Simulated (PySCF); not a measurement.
NaH, SMILES [NaH]. Atoms are numbered in the order given.

```xyz
2

Na     0.0000     0.0000    -0.1561
H      0.0000     0.0000     1.7169
```

The structure is a stationary point at B3LYP-D3(BJ)/def2-TZVPD.

Two levels are set side by side: PBE/pcSseg-2 (PySCF) and HF/pcSseg-2 (PySCF). GIAO shifts against TMS (¹H) at the same level; non-relativistic, no solvent, atoms listed together averaged. Differences are taken from unrounded values.

| quantity | HF | PBE | PBE minus HF |
|---|---|---|---|
| δ(¹H) of H2 (ppm) | 5.82 | 5.88 | 0.06 |

Here PBE gives about what the other level gives.
